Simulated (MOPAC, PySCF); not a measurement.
Ligand exchange on a metal centre used in film growth or etching (Nb F-OH). Isolated molecules, 0 K electronic values unless said otherwise. One relaxed conformer stands for each flexible species; it need not be the lowest.

Quantity: redistribution energy (mixed species minus the weighted end members), in kJ/mol. Semi-empirical values (MOPAC) are differences of heats of formation.

Level 1: PBE-D3(BJ)/def2-TZVP // r2SCAN-D4/def2-SVP (PySCF)
Level 2: PBE/6-31G* (LANL2DZ on Nb) // r2SCAN-D4/def2-SVP (PySCF)
Level 3: PM6 // r2SCAN-D4/def2-SVP (MOPAC)
Level 4: PM7 // r2SCAN-D4/def2-SVP (MOPAC)

```
species                                 level 1  level 2  level 3  level 4
--------------------------------------  -------  -------  -------  -------
2 of 5 F replaced by OH: [Nb(F)3(OH)2]   -16.16   -11.53   -28.57   -35.80
1 of 5 F replaced by OH: [Nb(F)4(OH)]     -2.98     1.00   -25.11   -28.72
4 of 5 F replaced by OH: [Nb(F)(OH)4]    -18.52   -13.80   -23.19   -18.33
3 of 5 F replaced by OH: [Nb(F)2(OH)3]   -14.16   -16.10    -51.5    -52.4
```
